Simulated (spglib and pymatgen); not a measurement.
## TmZnSn$_{2}$: one structure

A powder of TmZnSn$_{2}$ is tetragonal.

Simulated powder pattern, Ag Kα, λ = 0.560885 Å (kinematic, ideal powder, no thermal factors, no anomalous dispersion; the 18 strongest lines at most, above 1 %, up to 2θ = 30°):

```
2θ (°)  I/Imax (%)
------  ----------
8.11           4.7
9.86           5.3
9.91           6.1
10.99          5.6
12.34          7.6
12.38          100
13.16           14
14.85           36
18.08          8.3
19.35          4.7
19.89           18
21.06           13
22.44          7.7
23.47          7.7
24.32          5.9
24.50           29
24.91          9.2
28.61          7.0
```

Q: Assign Miller indices and find the cell.

A: Centring P, a = 4.3407 Å, b = 4.3407 Å, c = 9.7921 Å, α = 90.00°, β = 90.00°, γ = 90.00°. Lines: 8.11° (101), 9.86° (003), 9.91° (102), 10.99° (111), 12.34° (103), 12.38° (112), 13.16° (004), 14.85° (200), 18.08° (105), 19.35° (213), 19.89° (204), 21.06° (220), 22.44° (116), 23.47° (215), 24.32° (107), 24.50° (312), 24.91° (224), 28.61° (217). The structure behind the pattern has space group P4/nmm, origin choice 1 (No. 129); the lines alone need not fix it.

Structure: Materials Project mp-1080619, relaxed with DFT. Analysis: spglib and pymatgen, 0.01 Å.
